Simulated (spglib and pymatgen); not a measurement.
Space group Pm-3m (No. 221); a = b = c = 4.2356 Å, α = β = γ = 90.00°

```tsv
atom	site	symmetry	x	y	z
Ti	3c	4/mm.m	0.0000	0.5000	0.5000
In	1a	m-3m	0.0000	0.0000	0.0000
C	1b	m-3m	0.5000	0.5000	0.5000
```

Task: Generate every atomic position in the conventional cell.

Result: 5 atoms, in fractional coordinates:

```
atom       x       y       z
----  ------  ------  ------
Ti    0.0000  0.5000  0.5000
Ti    0.5000  0.0000  0.5000
Ti    0.5000  0.5000  0.0000
In    0.0000  0.0000  0.0000
C     0.5000  0.5000  0.5000
```

Coordinates from mp-20325 of the Materials Project (computed, not measured). (spglib and pymatgen; tolerance 0.01 Å.)
